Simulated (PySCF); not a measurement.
Gas-phase reaction: 3 BH2 + BF3 = 3 BH2F + B

Energies from PySCF, thermal terms from the rigid-rotor harmonic-oscillator model, ideal gas at 1 bar. S°(298 K) at PBE0/def2-TZVP differs from the NASA 1993 table for BH2 (+14 J/mol/K); whether the harmonic model or the table's entry is off was not settled. † marks an energy on the PBE0/def2-TZVP geometry and frequencies; other levels use their own. CCSD(T) freezes the core. 6-31G* has spherical d functions here. Open shells (unrestricted): BH2 (multiplicity 2), B (multiplicity 2, electronic degeneracy 6); the rest are closed-shell singlets. Spin-orbit splitting is ignored; it lowers the true energy and changes the entropy of B. B3LYP is the form with VWN-RPA correlation. BH2F: computed as isolated molecules; such fragments, hydroxides, amides, oligomers or adducts are transient or little studied in the gas. CCSD(T) isn't extrapolated to the basis-set limit; its ΔH°(298 K) is -187.5 kJ in def2-SVP and -192.0 kJ in def2-TZVPP. The harmonic model lacks anharmonicity and excited electronic states, which grow with temperature; levels with a mode under 35 cm⁻¹ are left out.

ΔH° and ΔS° at 298 K: B3LYP/6-31G* -176 kJ, -16 J/K; CCSD(T)/def2-TZVPP† -192 kJ, -16 J/K; HF/def2-TZVP† -93 kJ, -16 J/K; M06-2X/def2-TZVP† -163 kJ, -16 J/K.

With the heat capacities included, give log10 K (1 bar) at 1000, 1400, 1600, 2000, 2500 K from B3LYP/6-31G*, CCSD(T)/def2-TZVPP†, HF/def2-TZVP†, M06-2X/def2-TZVP†.


```csv
T (K),B3LYP/6-31G*,CCSD(T)/def2-TZVPP†,HF/def2-TZVP†,M06-2X/def2-TZVP†
1000,8.0,8.8,3.7,7.4
1400,5.3,5.9,2.2,4.9
1600,4.5,5.0,1.8,4.1
2000,3.3,3.8,1.2,3.0
2500,2.4,2.8,0.7,2.2
```
